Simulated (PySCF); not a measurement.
Gas-phase reaction: CH2Cl2 + HCl = CH3 + 3 Cl

Computed with PySCF and rigid-rotor harmonic-oscillator thermochemistry at 1 bar. 'Table' is the NASA 1993 thermochemical table (part measured, part estimated). † marks an energy on the PBE0/def2-TZVP geometry and frequencies; other levels use their own. CCSD(T) freezes the core. 6-31G* has spherical d functions here. Open shells (unrestricted): CH3 (multiplicity 2), Cl (multiplicity 2); the rest are closed-shell singlets. Spin-orbit splitting is ignored; it lowers the true energy and changes the entropy of Cl. B3LYP is the form with VWN-RPA correlation. CCSD(T) isn't extrapolated to the basis-set limit.

Levels: a) PBE/def2-TZVP†; b) M06-2X/def2-TZVP†; c) LDA/def2-TZVP†; d) B3LYP/6-31G*; e) CCSD(T)/def2-SVP†.

Q: Order the levels by the distance of their ΔH°(298 K) from the table for this reaction, closest first.

A: b (+5 kJ), a (+31 kJ), d (-63 kJ), e (-92 kJ), c (+189 kJ)

The table gives 698 kJ. The order holds for this reaction alone, and for the 1993 entries, some of which have been revised since.
